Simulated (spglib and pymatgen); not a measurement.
```cif
data_Br10PdY6
_chemical_formula_sum 'Y6 Pd1 Br10'
_space_group_name_H-M_alt 'P-1'
_space_group_IT_number 2
_space_group_name_Hall '-P 1'
_cell_length_a 7.29096
_cell_length_b 9.13427
_cell_length_c 9.16129
_cell_angle_alpha 108.143
_cell_angle_beta 96.949
_cell_angle_gamma 105.479
loop_
_atom_site_label
_atom_site_type_symbol
_atom_site_symmetry_multiplicity
_atom_site_Wyckoff_symbol
_atom_site_fract_x
_atom_site_fract_y
_atom_site_fract_z
_atom_site_occupancy
Y1 Y 2 i 0.36660 0.13900 0.18200 1
Y2 Y 2 i 0.12690 0.04580 0.74880 1
Y3 Y 2 i 0.97120 0.30400 0.09610 1
Pd1 Pd 1 a 0.00000 0.00000 0.00000 1
Br1 Br 2 i 0.08780 0.37220 0.82320 1
Br2 Br 2 i 0.25760 0.08490 0.46220 1
Br3 Br 2 i 0.45100 0.81910 0.08680 1
Br4 Br 2 i 0.35830 0.46000 0.27490 1
Br5 Br 2 i 0.78670 0.26160 0.35400 1
```

**Question.** How many optical modes are there at Γ, of which symmetry, and which show in IR and Raman spectra?

**Answer.** Point group -1, 17 atoms in the primitive cell, 51 modes. Γ = 24Ag + 27Au. Acoustic: 3Au. IR active: 24Au. Raman active: 24Ag. Silent: none. (Labels as in phonopy's character tables, standard setting.)

Coordinates from mp-1105593 of the Materials Project (computed, not measured). Analysis: spglib and pymatgen, 0.01 Å.
